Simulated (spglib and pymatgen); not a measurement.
## CaH$_{4}$SO$_{6}$: a form to analyse

CaH$_{4}$SO$_{6}$: monoclinic, a = 6.4107 Å, b = 15.0855 Å, c = 5.7642 Å, α = 90.00°, β = 114.23°, γ = 90.00°.

**Question.** Compute d for (3 3 -2) and (203) and their interplanar angle.

**Answer.** d(3 3 -2) = 1.865 Å, d(203) = 1.288 Å, angle between normals 86.5°; both lie in the zone [9 -13 -6].

**Question.** Give the spacings of the planes (3 -2 -1) and (131) and the angle between them.

**Answer.** d(3 -2 -1) = 2.054 Å, d(131) = 2.755 Å, angle between normals 72.9°; both lie in the zone [1 -4 11].

**Question.** Give the spacings of the planes (3 0 -2) and (120) and the angle between them.

**Answer.** d(3 0 -2) = 2.009 Å, d(120) = 4.621 Å, angle between normals 55.5°; both lie in the zone [2 -1 3].

Coordinates from mp-23690 of the Materials Project (computed, not measured). Worked out with spglib and pymatgen to 0.01 Å.
